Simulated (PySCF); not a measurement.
Gas-phase reaction: 2 C₃H₆ (propylene) = 2 CH₃ + C₄H₆ (butadiene)

Method: PySCF energies plus ideal-gas RRHO corrections (1 bar). The comparison is the NASA 1993 polynomial table, which mixes measured and estimated data. † marks an energy on the PBE0/def2-TZVP geometry and frequencies; other levels use their own. 6-31G* has spherical d functions here. Open shells (unrestricted): CH₃ (multiplicity 2); the rest are closed-shell singlets. The harmonic model lacks anharmonicity and excited electronic states, which grow with temperature; levels with a mode under 35 cm⁻¹ are left out. Internal rotation in C₃H₆ (propylene), C₄H₆ (butadiene) is treated as a harmonic vibration of one conformer, which makes the entropy rough.

ΔH° and ΔS° at 298 K: table 364 kJ, 133 J/K; HF/6-31G* 241 kJ, 144 J/K; HF/def2-TZVP† 233 kJ, 137 J/K; PBE/def2-SVP 376 kJ, 138 J/K; PBE/def2-TZVP† 360 kJ, 137 J/K; PBE0/def2-QZVP† 355 kJ, 137 J/K.

With the heat capacities included, give log10 K at 500, 600, 1800, 2000, 2500 K for each.


```csv
T (K),table,HF/6-31G*,HF/def2-TZVP†,PBE/def2-SVP,PBE/def2-TZVP†,PBE0/def2-QZVP†
500,-30.9,-17.5,-17.1,-32.0,-30.3,-29.7
600,-24.5,-13.2,-12.9,-25.3,-24.0,-23.5
1800,-2.8,1.2,0.8,-3.3,-2.8,-2.7
2000,-1.7,1.9,1.5,-2.2,-1.8,-1.7
2500,0.3,3.1,2.7,-0.3,0.0,0.1
```
Ten kJ in ΔG° is worth 1.04 decades in K at 500 K and 0.21 at 2500 K. Holding ΔH° and ΔS° at their 298 K values would give -0.6 (table), 2.5 (HF/6-31G*), 2.3 (HF/def2-TZVP†) at 2500 K.
